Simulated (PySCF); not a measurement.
Gas-phase reaction: 2 CF + CH2 + HF ⇌ 3 CHF

Energies from PySCF, thermal terms from the rigid-rotor harmonic-oscillator model, ideal gas at 1 bar. † marks an energy on the PBE0/def2-TZVP geometry and frequencies. MP2 freezes the core. Open shells (unrestricted): CF (multiplicity 2), CH2 (multiplicity 3); the rest are closed-shell singlets. Spin-orbit splitting is ignored; it lowers the true energy and changes the entropy of CF. CHF: computed as isolated molecules; such fragments, hydroxides, amides, oligomers or adducts are transient or little studied in the gas. MP2 isn't extrapolated to the basis-set limit.

PBE0/def2-SVP† gives ΔH°(298 K) = -154 kJ.

Task: What do PBE/def2-TZVP†, MP2/def2-TZVPP†, ωB97X-V/def2-TZVP† give?

Result: PBE/def2-TZVP†: -166 kJ; MP2/def2-TZVPP†: -137 kJ; ωB97X-V/def2-TZVP†: -180 kJ. For scale, ΔH°(298 K) is -154 kJ at this level, -187 kJ at ωB97M-V/def2-TZVP†, and runs from -544 to 35 kJ over the 20 levels computed.
